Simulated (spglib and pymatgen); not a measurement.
## Yb₄As₃ structure problem

Data:

```
Yb4As3
1.0
   -4.44085     4.44085     4.44085
    4.44085    -4.44085     4.44085
    4.44085     4.44085    -4.44085
Yb As
8 6
Direct
  0.14380   0.50000   0.00000
  0.50000   0.00000   0.64380
  0.00000   0.14380   0.50000
  0.85620   0.85620   0.85620
  0.35620   0.35620   0.35620
  0.00000   0.64380   0.50000
  0.50000   0.00000   0.14380
  0.64380   0.50000   0.00000
  0.87500   0.25000   0.12500
  0.75000   0.37500   0.62500
  0.62500   0.75000   0.37500
  0.25000   0.12500   0.87500
  0.12500   0.87500   0.25000
  0.37500   0.62500   0.75000
```

Determine the space group and list the independent atoms.

Cubic, point group -43m, Pearson symbol cI28; the primitive cell holds 14 atoms. Sites, in one of the equivalent choices of origin:

Space group I-43d (No. 220); a = 8.882 Å, b = 8.882 Å, c = 8.882 Å, α = 90.00°, β = 90.00°, γ = 90.00°

| atom | site | symmetry | x | y | z |
|---|---|---|---|---|---|
| Yb | 16c | .3. | 0.1781 | 0.1781 | 0.1781 |
| As | 12b | -4.. | 0.1250 | 0.5000 | 0.2500 |

The structure is the DFT-relaxed one (GGA, GGA+U or r2SCAN) of Materials Project entry mp-1098. By spglib and pymatgen, symprec 0.01 Å.
